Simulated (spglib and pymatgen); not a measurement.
Ga₂Ag₂Se₃S: a form to analyse

Consider the following.

```
CELL_PARAMETERS angstrom
      6.26668    -3.00601     0.00000
      6.26668     3.00601     0.00000
     -2.80872     0.00000     5.27212
ATOMIC_POSITIONS crystal
  Ga 0.50318 0.74040 0.38054
  Ga 0.25960 0.49682 0.61946
  Ag 0.98600 0.25658 0.86290
  Ag 0.74342 0.01400 0.13710
  Se 0.15706 0.84294 0.00000
  Se 0.87462 0.62464 0.27877
  Se 0.37536 0.12538 0.72123
  S  0.59075 0.40925 0.50000
```

Reduce this cell to its standard setting and name the space group.

Monoclinic, point group 2, Pearson symbol mS16; the primitive cell holds 8 atoms. Sites, in one of the equivalent choices of origin:

Space group C2 (No. 5); a = 12.5334 Å, b = 6.0120 Å, c = 5.9736 Å, α = 90.00°, β = 118.05°, γ = 90.00°

| atom | site | symmetry | x | y | z |
|---|---|---|---|---|---|
| Ga | 4c | 1 | 0.3782 | 0.1186 | 0.6195 |
| Ag | 4c | 1 | 0.1213 | 0.1353 | 0.8629 |
| Se | 2a | 2 | 0.0000 | 0.8429 | 0.0000 |
| Se | 4c | 1 | 0.2496 | 0.3750 | 0.2788 |
| S | 2b | 2 | 0.5000 | 0.9093 | 0.5000 |

Coordinates from mp-1224864 of the Materials Project (computed, not measured). Worked out with spglib and pymatgen to 0.01 Å.
